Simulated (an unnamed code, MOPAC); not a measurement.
Dissociation curve of CH, doublet.

Methods: FCI = full CI/def2-TZVP, frozen core run with the unnamed code; CASSCF(5,5)/def2-TZVP (unnamed code); MRCISD+Q = FIC MRCISD+Q on CASSCF(5,5)/def2-TZVP, frozen core in the unnamed code; NEVPT2 = SC NEVPT2 on CASSCF(5,5)/def2-TZVP, frozen core (unnamed code); NEVPT4(SD) = FIC NEVPT4(SD) on CASSCF(5,5)/def2-TZVP, frozen core run with the unnamed code; UKS-BLYP = unrestricted BLYP/def2-TZVP (unnamed code); AM1, unrestricted, heats of formation (MOPAC).

Minimum and curvature come from a quartic fit to the scan points round the minimum, the wavenumber from the most abundant isotopes. The energy at the longest distance isn't given for restricted levels, nor where a curve turns over.

```json
[
 {"method": "FCI", "R at the minimum / Å": "1.124", "force constant / mdyn Å⁻¹": "4.42", "E(4.55 Å) − E(min) / mEh": "127.6", "harmonic wavenumber / cm⁻¹": "2840"},
 {"method": "CASSCF(5,5)", "R at the minimum / Å": "1.133", "force constant / mdyn Å⁻¹": "4.17", "E(4.55 Å) − E(min) / mEh": "114.2", "harmonic wavenumber / cm⁻¹": "2760"},
 {"method": "MRCISD+Q", "R at the minimum / Å": "1.123", "force constant / mdyn Å⁻¹": "4.44", "E(4.55 Å) − E(min) / mEh": "126.6", "harmonic wavenumber / cm⁻¹": "2850"},
 {"method": "NEVPT2", "R at the minimum / Å": "1.129", "force constant / mdyn Å⁻¹": "4.30", "E(4.55 Å) − E(min) / mEh": "122.4", "harmonic wavenumber / cm⁻¹": "2800"},
 {"method": "NEVPT4(SD)", "R at the minimum / Å": "1.125", "force constant / mdyn Å⁻¹": "4.40", "E(4.55 Å) − E(min) / mEh": "125.7", "harmonic wavenumber / cm⁻¹": "2830"},
 {"method": "UKS-BLYP", "R at the minimum / Å": "1.134", "force constant / mdyn Å⁻¹": "4.07", "E(4.55 Å) − E(min) / mEh": "135.7", "harmonic wavenumber / cm⁻¹": "2730"},
 {"method": "AM1", "R at the minimum / Å": "1.105", "force constant / mdyn Å⁻¹": "5.02", "E(4.55 Å) − E(min) / mEh": "124.7", "harmonic wavenumber / cm⁻¹": "3030"}
]
```

The unrestricted determinant behind UKS-BLYP is spin-contaminated at 2.26 to 4.55 Å (<S²> up to 1.8, against 0.75 for a pure doublet).
